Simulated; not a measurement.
Input (B3LYP/6-31G*):

Input for the program:
```yaml
crystal:
  periodic: [false, false, false]
  atoms:
    - {symbol: B, position_ang: [-0.00000000, -0.00000000, -0.82147856]}
    - {symbol: N, position_ang: [0.00000000, 0.00000000, 0.38677771]}
    - {symbol: H, position_ang: [0.00000000, 0.00000000, 1.39994889]}
basis:
  gaussian:
    orbitals: 6-31G*
hamiltonian:
  xc: {name: B3LYP}
total_charge: 1
phonons: {temperatures: {t_min: 298.15, t_max: 298.15, t_step: 100}}
```

Output:

```
WARN dft: RAYON_NUM_THREADS=1 ignored (pool sized by the plan → 1); use --threads N
Functional definition: B3LYP
integrals: 0.00 GiB planned
352 factors; integrals over basis functions are off by at most 2.6e-4 eV
mean field: 0.06 GiB planned
mean field evaluation 1: about -2144.7123 eV, gradient 1.0e2 eV
mean field evaluation 2: about -2002.5398 eV, gradient 2.0e2 eV
mean field evaluation 4: about -2167.9807 eV, gradient 1.0e1 eV
mean field evaluation 8: about -2168.2151 eV, gradient 2.4e-1 eV
mean field evaluation 16: about -2164.0532 eV, gradient 3.3e1 eV
mean field -2168.21522317 eV, -79.6804397825 hartree, gradient 5.5e-5 eV, S^2 0.000000; 1 other end points of the search recorded, 0 dependent functions left out
the calculation of the forces begins
reference -2168.21535717 eV, -79.6804447068 hartree; 6, 6 occupied and 26, 26 virtual orbitals, 352 factors
these checks for a lower state are left out or cut short: stability, starts, cluster_reference, orbital_swaps, neighbouring_geometries, increment
integrals: 0.00 GiB planned
352 factors; integrals over basis functions are off by at most 2.6e-4 eV
mean field: 0.06 GiB planned
mean field -2168.21522177 eV, -79.6804397311 hartree, gradient 2.5e-6 eV, S^2 0.000000; 0 other end points of the search recorded, 0 dependent functions left out
the calculation of the forces begins
reference -2168.21535577 eV, -79.6804446554 hartree; 6, 6 occupied and 26, 26 virtual orbitals, 352 factors
these checks for a lower state are left out or cut short: stability, starts, cluster_reference, orbital_swaps, neighbouring_geometries, increment
integrals: 0.00 GiB planned
352 factors; integrals over basis functions are off by at most 2.6e-4 eV
mean field: 0.06 GiB planned
mean field evaluation 32: about -2168.2152 eV, gradient 1.4e-5 eV
mean field -2168.21522177 eV, -79.6804397311 hartree, gradient 2.5e-6 eV, S^2 0.000000; 0 other end points of the search recorded, 0 dependent functions left out
the calculation of the forces begins
reference -2168.21535577 eV, -79.6804446554 hartree; 6, 6 occupied and 26, 26 virtual orbitals, 352 factors
these checks for a lower state are left out or cut short: stability, starts, cluster_reference, orbital_swaps, neighbouring_geometries, increment
integrals: 0.00 GiB planned
352 factors; integrals over basis functions are off by at most 2.6e-4 eV
mean field: 0.06 GiB planned
mean field -2168.21522177 eV, -79.6804397311 hartree, gradient 2.5e-6 eV, S^2 0.000000; 0 other end points of the search recorded, 0 dependent functions left out
the calculation of the forces begins
reference -2168.21535577 eV, -79.6804446554 hartree; 6, 6 occupied and 26, 26 virtual orbitals, 352 factors
these checks for a lower state are left out or cut short: stability, starts, cluster_reference, orbital_swaps, neighbouring_geometries, increment
integrals: 0.00 GiB planned
352 factors; integrals over basis functions are off by at most 2.6e-4 eV
mean field: 0.06 GiB planned
mean field -2168.21522177 eV, -79.6804397311 hartree, gradient 2.5e-6 eV, S^2 0.000000; 0 other end points of the search recorded, 0 dependent functions left out
the calculation of the forces begins
reference -2168.21535577 eV, -79.6804446554 hartree; 6, 6 occupied and 26, 26 virtual orbitals, 352 factors
these checks for a lower state are left out or cut short: stability, starts, cluster_reference, orbital_swaps, neighbouring_geometries, increment
integrals: 0.00 GiB planned
352 factors; integrals over basis functions are off by at most 2.6e-4 eV
mean field: 0.06 GiB planned
mean field -2168.21490094 eV, -79.6804279409 hartree, gradient 7.3e-7 eV, S^2 0.000000; 0 other end points of the search recorded, 0 dependent functions left out
the calculation of the forces begins
reference -2168.21503502 eV, -79.6804328681 hartree; 6, 6 occupied and 26, 26 virtual orbitals, 352 factors
these checks for a lower state are left out or cut short: stability, starts, cluster_reference, orbital_swaps, neighbouring_geometries, increment
integrals: 0.00 GiB planned
352 factors; integrals over basis functions are off by at most 2.6e-4 eV
mean field: 0.06 GiB planned
mean field evaluation 64: about -2168.2149 eV, gradient 1.3e-4 eV
mean field -2168.21490403 eV, -79.6804280542 hartree, gradient 1.6e-6 eV, S^2 0.000000; 0 other end points of the search recorded, 0 dependent functions left out
the calculation of the forces begins
reference -2168.21503794 eV, -79.6804329755 hartree; 6, 6 occupied and 26, 26 virtual orbitals, 352 factors
these checks for a lower state are left out or cut short: stability, starts, cluster_reference, orbital_swaps, neighbouring_geometries, increment
integrals: 0.00 GiB planned
352 factors; integrals over basis functions are off by at most 2.6e-4 eV
mean field: 0.06 GiB planned
mean field -2168.21521645 eV, -79.6804395353 hartree, gradient 8.4e-6 eV, S^2 0.000000; 0 other end points of the search recorded, 0 dependent functions left out
the calculation of the forces begins
reference -2168.21535044 eV, -79.6804444596 hartree; 6, 6 occupied and 26, 26 virtual orbitals, 352 factors
these checks for a lower state are left out or cut short: stability, starts, cluster_reference, orbital_swaps, neighbouring_geometries, increment
integrals: 0.00 GiB planned
352 factors; integrals over basis functions are off by at most 2.6e-4 eV
mean field: 0.06 GiB planned
mean field -2168.21521645 eV, -79.6804395353 hartree, gradient 8.4e-6 eV, S^2 0.000000; 0 other end points of the search recorded, 0 dependent functions left out
the calculation of the forces begins
reference -2168.21535044 eV, -79.6804444596 hartree; 6, 6 occupied and 26, 26 virtual orbitals, 352 factors
these checks for a lower state are left out or cut short: stability, starts, cluster_reference, orbital_swaps, neighbouring_geometries, increment
integrals: 0.00 GiB planned
352 factors; integrals over basis functions are off by at most 2.6e-4 eV
mean field: 0.06 GiB planned
mean field -2168.21521645 eV, -79.6804395353 hartree, gradient 8.4e-6 eV, S^2 0.000000; 0 other end points of the search recorded, 0 dependent functions left out
the calculation of the forces begins
reference -2168.21535044 eV, -79.6804444596 hartree; 6, 6 occupied and 26, 26 virtual orbitals, 352 factors
these checks for a lower state are left out or cut short: stability, starts, cluster_reference, orbital_swaps, neighbouring_geometries, increment
integrals: 0.00 GiB planned
352 factors; integrals over basis functions are off by at most 2.6e-4 eV
mean field: 0.06 GiB planned
mean field evaluation 96: about -2168.2152 eV, gradient 1.2e-1 eV
mean field -2168.21521645 eV, -79.6804395353 hartree, gradient 8.4e-6 eV, S^2 0.000000; 0 other end points of the search recorded, 0 dependent functions left out
the calculation of the forces begins
reference -2168.21535044 eV, -79.6804444596 hartree; 6, 6 occupied and 26, 26 virtual orbitals, 352 factors
these checks for a lower state are left out or cut short: stability, starts, cluster_reference, orbital_swaps, neighbouring_geometries, increment
integrals: 0.00 GiB planned
352 factors; integrals over basis functions are off by at most 2.6e-4 eV
mean field: 0.06 GiB planned
mean field -2168.21474868 eV, -79.6804223454 hartree, gradient 2.5e-6 eV, S^2 0.000000; 0 other end points of the search recorded, 0 dependent functions left out
the calculation of the forces begins
reference -2168.21488257 eV, -79.6804272658 hartree; 6, 6 occupied and 26, 26 virtual orbitals, 352 factors
these checks for a lower state are left out or cut short: stability, starts, cluster_reference, orbital_swaps, neighbouring_geometries, increment
integrals: 0.00 GiB planned
352 factors; integrals over basis functions are off by at most 2.6e-4 eV
mean field: 0.06 GiB planned
mean field -2168.21474722 eV, -79.6804222915 hartree, gradient 6.7e-7 eV, S^2 0.000000; 0 other end points of the search recorded, 0 dependent functions left out
the calculation of the forces begins
reference -2168.21488132 eV, -79.6804272197 hartree; 6, 6 occupied and 26, 26 virtual orbitals, 352 factors
these checks for a lower state are left out or cut short: stability, starts, cluster_reference, orbital_swaps, neighbouring_geometries, increment
integrals: 0.00 GiB planned
352 factors; integrals over basis functions are off by at most 2.6e-4 eV
mean field: 0.06 GiB planned
mean field -2168.21522118 eV, -79.6804397094 hartree, gradient 8.4e-6 eV, S^2 0.000000; 0 other end points of the search recorded, 0 dependent functions left out
the calculation of the forces begins
reference -2168.21535518 eV, -79.6804446337 hartree; 6, 6 occupied and 26, 26 virtual orbitals, 352 factors
these checks for a lower state are left out or cut short: stability, starts, cluster_reference, orbital_swaps, neighbouring_geometries, increment
integrals: 0.00 GiB planned
352 factors; integrals over basis functions are off by at most 2.6e-4 eV
mean field: 0.06 GiB planned
mean field evaluation 128: about -2168.2152 eV, gradient 6.2e-2 eV
mean field -2168.21522118 eV, -79.6804397094 hartree, gradient 8.4e-6 eV, S^2 0.000000; 0 other end points of the search recorded, 0 dependent functions left out
the calculation of the forces begins
reference -2168.21535518 eV, -79.6804446337 hartree; 6, 6 occupied and 26, 26 virtual orbitals, 352 factors
these checks for a lower state are left out or cut short: stability, starts, cluster_reference, orbital_swaps, neighbouring_geometries, increment
integrals: 0.00 GiB planned
352 factors; integrals over basis functions are off by at most 2.6e-4 eV
mean field: 0.06 GiB planned
mean field -2168.21522118 eV, -79.6804397094 hartree, gradient 8.4e-6 eV, S^2 0.000000; 0 other end points of the search recorded, 0 dependent functions left out
the calculation of the forces begins
reference -2168.21535518 eV, -79.6804446337 hartree; 6, 6 occupied and 26, 26 virtual orbitals, 352 factors
these checks for a lower state are left out or cut short: stability, starts, cluster_reference, orbital_swaps, neighbouring_geometries, increment
integrals: 0.00 GiB planned
352 factors; integrals over basis functions are off by at most 2.6e-4 eV
mean field: 0.06 GiB planned
mean field -2168.21522118 eV, -79.6804397094 hartree, gradient 8.4e-6 eV, S^2 0.000000; 0 other end points of the search recorded, 0 dependent functions left out
the calculation of the forces begins
reference -2168.21535518 eV, -79.6804446337 hartree; 6, 6 occupied and 26, 26 virtual orbitals, 352 factors
these checks for a lower state are left out or cut short: stability, starts, cluster_reference, orbital_swaps, neighbouring_geometries, increment
integrals: 0.00 GiB planned
352 factors; integrals over basis functions are off by at most 2.6e-4 eV
mean field: 0.06 GiB planned
mean field evaluation 160: about -2168.2151 eV, gradient 1.9e-6 eV
mean field -2168.21507982 eV, -79.6804345145 hartree, gradient 1.9e-6 eV, S^2 0.000000; 0 other end points of the search recorded, 0 dependent functions left out
the calculation of the forces begins
reference -2168.21521385 eV, -79.6804394398 hartree; 6, 6 occupied and 26, 26 virtual orbitals, 352 factors
these checks for a lower state are left out or cut short: stability, starts, cluster_reference, orbital_swaps, neighbouring_geometries, increment
integrals: 0.00 GiB planned
352 factors; integrals over basis functions are off by at most 2.5e-4 eV
mean field: 0.06 GiB planned
mean field -2168.21507825 eV, -79.6804344566 hartree, gradient 6.1e-7 eV, S^2 0.000000; 0 other end points of the search recorded, 0 dependent functions left out
the calculation of the forces begins
reference -2168.21521222 eV, -79.6804393800 hartree; 6, 6 occupied and 26, 26 virtual orbitals, 352 factors
Total energy: -2168.21535717 eV, -79.6804447068 hartree
Atom 0 at    -0.000000    -0.000000    -0.821479 Å, force    -0.000000     0.000000     0.000005 eV/Å
Atom 1 at     0.000000     0.000000     0.386778 Å, force     0.000000     0.000000    -0.000013 eV/Å
Atom 2 at     0.000000     0.000000     1.399949 Å, force    -0.000000    -0.000000     0.000008 eV/Å
Dipole moment:    -0.000000    -0.000000    -0.688380 e Å
Vibrations: 473.91 473.91 2083.39 3692.77 cm⁻¹, zero-point energy 0.416834 eV
```

The blocks after the first are displaced geometries, from whose forces the wavenumbers follow.

The dipole moment of an ion depends on the origin.
